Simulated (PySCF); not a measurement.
Gas-phase reaction: GaH₂Cl + HCl ⇌ GaCl₂ + 3 H

Energies from PySCF (xtb for GFN2), thermal terms from the rigid-rotor harmonic-oscillator model, ideal gas at 1 bar. † marks an energy on the PBE0/def2-TZVP geometry and frequencies; other levels use their own. CCSD(T) freezes the core. 6-31G* has spherical d functions here. Open shells (unrestricted): GaCl₂ (multiplicity 2), H (multiplicity 2); the rest are closed-shell singlets. GFN2 has no spin-polarisation term. Ga: all electrons, no relativistic terms. GaH₂Cl, GaCl₂: computed as isolated molecules; such fragments, hydroxides, amides, oligomers or adducts are transient or little studied in the gas. CCSD(T) isn't extrapolated to the basis-set limit; its ΔH°(298 K) is 629.9 kJ in def2-SVP and 660.4 kJ in def2-TZVPP. The harmonic model lacks anharmonicity and excited electronic states, which grow with temperature; levels with a mode under 35 cm⁻¹ are left out. Soft modes under 120 cm⁻¹ make the harmonic entropy rough for GaCl₂.

```json
[
 {"level": "CCSD(T)/def2-TZVPP†", "ΔE electronic, kJ": "699", "ΔH°(298 K), kJ": "660", "ΔS°(298 K), J/K": "195", "ΔG°(1400 K), kJ": "359"},
 {"level": "GFN2-xTB", "ΔE electronic, kJ": "739", "ΔH°(298 K), kJ": "709", "ΔS°(298 K), J/K": "199", "ΔG°(1400 K), kJ": "405"},
 {"level": "HF/6-31G*", "ΔE electronic, kJ": "502", "ΔH°(298 K), kJ": "462", "ΔS°(298 K), J/K": "195", "ΔG°(1400 K), kJ": "160"},
 {"level": "M06-2X/def2-TZVP†", "ΔE electronic, kJ": "660", "ΔH°(298 K), kJ": "621", "ΔS°(298 K), J/K": "195", "ΔG°(1400 K), kJ": "319"},
 {"level": "LDA/def2-TZVP†", "ΔE electronic, kJ": "735", "ΔH°(298 K), kJ": "697", "ΔS°(298 K), J/K": "195", "ΔG°(1400 K), kJ": "395"}
]
```
ΔH° is lowest at HF/6-31G* and highest at GFN2-xTB. No reference value is set beside these.
